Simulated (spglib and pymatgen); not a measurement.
## Lu$_{4}$MgRh: one structure

An unreduced description of a crystal follows.

```
CELL_PARAMETERS angstrom
      8.30455   -13.15892    -5.16056
      9.94142     2.80466    -8.51302
    -10.05168     6.22186    11.35810
ATOMIC_POSITIONS crystal
  Lu 0.83319 0.05527 0.15319
  Lu 0.20401 0.54920 0.39483
  Lu 0.20401 0.79691 0.89483
  Lu 0.57483 0.79691 0.26565
  Lu 0.82861 0.17380 0.01943
  Lu 0.82085 0.63255 0.32009
  Lu 0.83319 0.42609 0.52401
  Lu 0.57941 0.92460 0.14563
  Lu 0.20401 0.42609 0.89483
  Lu 0.57483 0.16773 0.63647
  Lu 0.20401 0.17380 0.39483
  Lu 0.20401 0.01571 0.70325
  Lu 0.20401 0.39887 0.08641
  Lu 0.57941 0.54920 0.77023
  Lu 0.82861 0.79840 0.64403
  Lu 0.58717 0.39887 0.46957
  Mg 0.52257 0.10042 0.87267
  Mg 0.88545 0.46330 0.91699
  Mg 0.20401 0.78186 0.23555
  Mg 0.20401 0.10042 0.55411
  Rh 0.20401 0.78447 0.67681
  Rh 0.20401 0.22051 0.11285
  Rh 0.76797 0.78447 0.24077
  Rh 0.64005 0.65655 0.54889
```

Task: Reduce this cell to its standard setting and name the space group.

Result: Cubic, point group -43m, Pearson symbol cF96; the primitive cell holds 24 atoms. Sites, in one of the equivalent choices of origin:

Space group F-43m (No. 216); a = b = c = 13.3854 Å, α = β = γ = 90.00°

```csv
atom,site,symmetry,x,y,z
Mg,16e,.3m,0.9204,0.9204,0.9204
Lu,16e,.3m,0.1542,0.1542,0.1542
Lu,24f,2.mm,0.0000,0.0000,0.3123
Lu,24g,2.mm,0.2500,0.2500,0.5646
Rh,16e,.3m,0.3590,0.3590,0.3590
```

Coordinates from mp-1210733 of the Materials Project (computed, not measured). Analysis: spglib and pymatgen, 0.01 Å.
